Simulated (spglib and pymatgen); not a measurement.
A powder of Sr4LiCu(CO5)2 is tetragonal.

Simulated powder pattern, Cu Kα, λ = 1.54184 Å (kinematic, ideal powder, no thermal factors, no anomalous dispersion; the 18 strongest lines at most, above 1 %, up to 2θ = 90°):

```
2θ (°)  I/Imax (%)
------  ----------
11.93           14
16.98          8.6
22.55           26
24.06          9.7
32.10           48
33.16          100
40.47           38
43.19           13
46.03           31
49.14          9.5
51.84           11
57.90           31
59.91           11
64.95          8.7
69.61           12
76.36          8.8
76.95          8.9
81.41          7.8
```

Problem. Index the lines and give the lattice centring and cell parameters.

Solution. Centring I, a = b = 5.577 Å, c = 14.831 Å, α = β = γ = 90.00°. Lines: 11.93° (002), 16.98° (101), 22.55° (110), 24.06° (103), 32.10° (200), 33.16° (114), 40.47° (204), 43.19° (116), 46.03° (220), 49.14° (008), 51.84° (310), 57.90° (314), 59.91° (208), 64.95° (316), 69.61° (228), 76.36° (420), 76.95° (334), 81.41° (424). The structure behind the pattern has space group I-42m (No. 121); the lines alone need not fix it.

Structure: Materials Project mp-753353, relaxed with DFT. By spglib and pymatgen, symprec 0.01 Å.
